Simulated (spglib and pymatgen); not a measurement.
## KSnPS₄ structure problem

An unreduced description of a crystal follows.

```
CELL_PARAMETERS angstrom
      6.91589   -12.29584     0.00000
     -6.58981     0.00000     8.96464
      0.00000   -12.29584     0.00000
ATOMIC_POSITIONS crystal
  K  0.71504 0.01914 0.47342
  K  0.97812 0.25992 0.71034
  K  0.97812 0.75992 0.00874
  K  0.71504 0.51914 0.77182
  P  0.44194 0.25950 0.80589
  P  0.44194 0.75950 0.98555
  P  0.25122 0.01956 0.49661
  P  0.25122 0.51956 0.67627
  S  0.67636 0.24506 0.66157
  S  0.62663 0.46153 0.53880
  S  0.27177 0.58912 0.26970
  S  0.42139 0.18994 0.21246
  S  0.49431 0.03328 0.35500
  S  0.19885 0.74578 0.12716
  S  0.27177 0.08912 0.86208
  S  0.06653 0.31753 0.94336
  S  0.42139 0.68994 0.62008
  S  0.62663 0.96153 0.88326
  S  0.01680 0.03400 0.82113
  S  0.06653 0.81753 0.59890
  S  0.01680 0.53400 0.82059
  S  0.19885 0.24578 0.15046
  S  0.49431 0.53328 0.33170
  S  0.67636 0.74506 0.66103
  Sn 0.27740 0.00435 0.18061
  Sn 0.41576 0.27471 0.54225
  Sn 0.27740 0.50435 0.93991
  Sn 0.41576 0.77471 0.30155
```

### Question
What is the symmetry of this crystal? Give space group, standard cell and sites.

### Answer
Monoclinic, point group 2/m, Pearson symbol mP28; the primitive cell holds 28 atoms. Sites, in one of the equivalent choices of origin:

Space group P2₁/c (No. 14); a = 6.9159 Å, b = 12.2958 Å, c = 11.1261 Å, α = 90.00°, β = 126.32°, γ = 90.00°

| atom | site | symmetry | x | y | z |
|---|---|---|---|---|---|
| K | 4e | 1 | 0.3685 | 0.6008 | 0.1296 |
| Sn | 4e | 1 | 0.0692 | 0.3703 | 0.3852 |
| P | 4e | 1 | 0.0954 | 0.6602 | 0.3700 |
| S | 4e | 1 | 0.0748 | 0.0462 | 0.3004 |
| S | 4e | 1 | 0.2800 | 0.9222 | 0.0720 |
| S | 4e | 1 | 0.6702 | 0.2503 | 0.1445 |
| S | 4e | 1 | 0.1477 | 0.2616 | 0.1438 |

Structure: Materials Project mp-1193412, relaxed with DFT. (spglib and pymatgen; tolerance 0.01 Å.)
